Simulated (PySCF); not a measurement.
Gas-phase reaction: C2HF5 + 3 C3H5 (allyl) → 5 CF + 2 C3H8

Computed with PySCF (xtb for GFN2) and rigid-rotor harmonic-oscillator thermochemistry at 1 bar. S°(298 K) at PBE0/def2-TZVP differs from the NASA 1993 table for C3H5 (allyl) (-17 J/mol/K); whether the harmonic model or the table's entry is off was not settled. † marks an energy on the PBE0/def2-TZVP geometry and frequencies; other levels use their own. 6-31G* has spherical d functions here. Open shells (unrestricted): C3H5 (allyl) (multiplicity 2), CF (multiplicity 2, electronic degeneracy 4); the rest are closed-shell singlets. GFN2 has no spin-polarisation term. Spin-orbit splitting is ignored; it lowers the true energy and changes the entropy of CF. The harmonic model lacks anharmonicity and excited electronic states, which grow with temperature; levels with a mode under 35 cm⁻¹ are left out. Internal rotation in C2HF5, C3H8 is treated as a harmonic vibration of one conformer, which makes the entropy rough. Warning, spin contamination: C3H5 (allyl) (HF/6-31G*, HF/def2-TZVP†).

| level | ΔE electronic, kJ | ΔH°(298 K), kJ | ΔS°(298 K), J/K | ΔG°(1200 K), kJ |
|---|---|---|---|---|
| GFN2-xTB | 2060 | 2056 | 483 | 1496 |
| HF/6-31G* | 1423 | 1405 | 498 | 820 |
| HF/def2-TZVP† | 1400 | 1379 | 496 | 795 |
| PBE0/def2-QZVP† | 1699 | 1678 | 496 | 1094 |
| PBE0/def2-TZVP | 1700 | 1678 | 496 | 1095 |
| r2SCAN/def2-TZVP† | 1729 | 1707 | 496 | 1124 |
| ωB97M-V/def2-TZVP† | 1626 | 1604 | 496 | 1021 |
| ωB97X-V/def2-TZVP† | 1611 | 1589 | 496 | 1005 |
ΔH° is lowest at HF/def2-TZVP† and highest at GFN2-xTB. No reference value is set beside these.
